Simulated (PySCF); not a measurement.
Gas-phase reaction: 3 (CH3)3SiF + 3 CH2CHF ⇌ 3 SiH2F2 + 5 C3H6 (cyclic)

Energies from PySCF (xtb for GFN2), thermal terms from the rigid-rotor harmonic-oscillator model, ideal gas at 1 bar. † marks an energy on the PBE0/def2-TZVP geometry and frequencies; other levels use their own. MP2 and CCSD(T) freeze the core. All species are closed-shell singlets. MP2 isn't extrapolated to the basis-set limit. CCSD(T) isn't extrapolated to the basis-set limit.

```
level               ΔH°(298 K), kJ
------------------  --------------
CCSD(T)/def2-SVP†               64
GFN2-xTB                (withheld)
HF/def2-TZVP†                   28
M06-2X/def2-TZVP†               26
MP2/def2-TZVPP†                 26
PBE/def2-TZVP†                 100
PBE0/def2-SVP†          (withheld)
PBE0/def2-TZVP          (withheld)
r2SCAN/def2-TZVP†              108
ωB97X-V/def2-TZVP†      (withheld)
```

### Question
What belongs in the gaps?

### Answer

- GFN2-xTB, ΔH°(298 K), kJ: -603
- PBE0/def2-SVP†, ΔH°(298 K), kJ: 110
- PBE0/def2-TZVP, ΔH°(298 K), kJ: 67
- ωB97X-V/def2-TZVP†, ΔH°(298 K), kJ: 64
